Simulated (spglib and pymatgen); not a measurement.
A powder of Yb(ZnP)$_{2}$ is trigonal.

Simulated powder pattern, Ag Kα, λ = 0.560885 Å (kinematic, ideal powder, no thermal factors, no anomalous dispersion; the 18 strongest lines at most, above 1 %, up to 2θ = 30°):

```tsv
2θ (°)	I/Imax (%)
4.75	9.8
9.21	6.1
10.37	100
13.26	64
14.29	14
15.99	46
17.03	14
19.09	21
20.82	18
21.24	14
21.51	26
23.44	5.6
25.00	20
25.69	7.9
26.36	18
26.69	6.6
27.87	8.5
28.50	6.1
```

Problem. What lattice and cell parameters give these lines?

Solution. Centring P, a = b = 4.034 Å, c = 6.764 Å, α = β = 90.00°, γ = 120.00°. Lines: 4.75° (0001), 9.21° (1 0 -1 0), 10.37° (0 1 -1 1)+(1 0 -1 1), 13.26° (1 0 -1 2)+(0 1 -1 2), 14.29° (0003), 15.99° (1 1 -2 0), 17.03° (0 1 -1 3)+(1 0 -1 3), 19.09° (2 0 -2 1)+(0 2 -2 1), 20.82° (0 2 -2 2)+(2 0 -2 2), 21.24° (0 1 -1 4)+(1 0 -1 4), 21.51° (1 1 -2 3), 23.44° (2 0 -2 3), 25.00° (1 2 -3 1)+(2 1 -3 1), 25.69° (1 0 -1 5)+(0 1 -1 5), 26.36° (2 1 -3 2)+(1 2 -3 2), 26.69° (2 0 -2 4)+(0 2 -2 4), 27.87° (3 0 -3 0), 28.50° (1 2 -3 3)+(2 1 -3 3). The structure behind the pattern has space group P-3m1 (No. 164); the lines alone need not fix it.

Structure: Materials Project mp-9582, relaxed with DFT. (spglib and pymatgen; tolerance 0.01 Å.)
